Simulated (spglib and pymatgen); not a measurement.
```cif
data_IrV
_chemical_formula_sum 'V1 Ir1'
_space_group_name_H-M_alt 'P4/mmm'
_space_group_IT_number 123
_space_group_name_Hall '-P 4 2'
_cell_length_a 2.74700
_cell_length_b 2.74700
_cell_length_c 3.63273
_cell_angle_alpha 90.000
_cell_angle_beta 90.000
_cell_angle_gamma 90.000
loop_
_atom_site_label
_atom_site_type_symbol
_atom_site_symmetry_multiplicity
_atom_site_Wyckoff_symbol
_atom_site_fract_x
_atom_site_fract_y
_atom_site_fract_z
_atom_site_occupancy
V1 V 1 d 0.50000 0.50000 0.50000 1
Ir1 Ir 1 a 0.00000 0.00000 0.00000 1
```

Q: Describe the stacking of atomic layers parallel to (101) and the surface mesh of an ideal cut.

A: Surface mesh 2.747 Å × 4.554 Å, angle 90.0°, area 12.51 Å². The stacking repeats (up to a lateral shift) every 2.191 Å. Layers (atoms within 0.1 Å grouped), per mesh:

```
layer  height (Å)  atoms  gap to next (Å)
-----  ----------  -----  ---------------
1            0.00   Ir V             2.19
```

Coordinates from mp-1281 of the Materials Project (computed, not measured). (spglib and pymatgen; tolerance 0.01 Å.)
